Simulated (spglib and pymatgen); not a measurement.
# EuGa4Au3: one structure

EuGa4Au3: tetragonal, a = 4.3154 Å, b = 4.3154 Å, c = 8.6880 Å, α = 90.00°, β = 90.00°, γ = 90.00°.

### Question
Give the spacings of the planes (3 -2 1) and (2 -1 3) and the angle between them.

### Answer
d(3 -2 1) = 1.186 Å, d(2 -1 3) = 1.606 Å, angle between normals 26.7°; both lie in the zone [-5 -7 1].

### Question
Compute d for (121) and (-1 2 1) and their interplanar angle.

### Answer
d(121) = 1.884 Å, d(-1 2 1) = 1.884 Å, angle between normals 51.8°; both lie in the zone [0 -1 2].

### Question
Give the spacings of the planes (230) and (001) and the angle between them.

### Answer
d(230) = 1.197 Å, d(001) = 8.688 Å, angle between normals 90.0°; both lie in the zone [3 -2 0].

Structure: Materials Project mp-1212681, relaxed with DFT. Worked out with spglib and pymatgen to 0.01 Å.
